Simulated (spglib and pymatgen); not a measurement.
**Sc2Ir structure problem**

Space group Fd-3m, origin choice 1 (No. 227); a = b = c = 12.291 Å, α = β = γ = 90.00°

```tsv
atom	site	symmetry	x	y	z
Sc	16d	.-3m	0.6250	0.6250	0.6250
Sc	48f	2.mm	0.0000	0.0000	0.1885
Ir	32e	.3m	0.4092	0.4092	0.4092
```

Problem. List the strongest reflections for Cu Kα radiation (λ = 1.54184 Å).

Solution. Simulated powder pattern, Cu Kα, λ = 1.54184 Å (kinematic, ideal powder, no thermal factors, no anomalous dispersion; the 30 strongest lines at most, above 1 %, up to 2θ = 90°):

| 2θ (°) | d (Å) | I/Imax (%) | hkl |
|---|---|---|---|
| 12.47 | 7.096 | 44 | (111) |
| 20.44 | 4.346 | 4.4 | (220) |
| 24.01 | 3.706 | 3.1 | (311) |
| 25.10 | 3.548 | 49 | (222) |
| 29.06 | 3.073 | 18 | (400) |
| 31.73 | 2.820 | 6.8 | (331) |
| 35.79 | 2.509 | 12 | (422) |
| 38.04 | 2.365 | 100 | (511)+(333) |
| 41.56 | 2.173 | 22 | (440) |
| 43.56 | 2.078 | 8.0 | (531) |
| 44.21 | 2.049 | 23 | (442) |
| 46.74 | 1.943 | 6.2 | (620) |
| 48.57 | 1.874 | 2.5 | (533) |
| 51.51 | 1.774 | 2.6 | (444) |
| 53.22 | 1.721 | 18 | (711)+(551) |
| 55.98 | 1.643 | 5.8 | (642) |
| 57.60 | 1.600 | 11 | (731)+(553) |
| 61.78 | 1.502 | 3.1 | (733) |
| 64.31 | 1.449 | 22 | (660)+(822) |
| 65.80 | 1.419 | 8.8 | (555)+(751) |
| 69.70 | 1.349 | 5.2 | (911)+(753) |
| 70.18 | 1.341 | 21 | (842) |
| 72.08 | 1.310 | 4.4 | (664) |
| 73.50 | 1.288 | 5.3 | (931) |
| 77.23 | 1.235 | 17 | (933)+(755) |
| 79.53 | 1.205 | 3.3 | (10 2 0)+(862) |
| 80.90 | 1.188 | 4.7 | (773)+(951) |
| 81.36 | 1.183 | 4.6 | (10 2 2)+(666) |
| 86.80 | 1.122 | 1.3 | (10 4 2) |
| 88.15 | 1.108 | 4.3 | (775)+(11 1 1) |

The structure is the DFT-relaxed one (GGA, GGA+U or r2SCAN) of Materials Project entry mp-1190979. (spglib and pymatgen; tolerance 0.01 Å.)
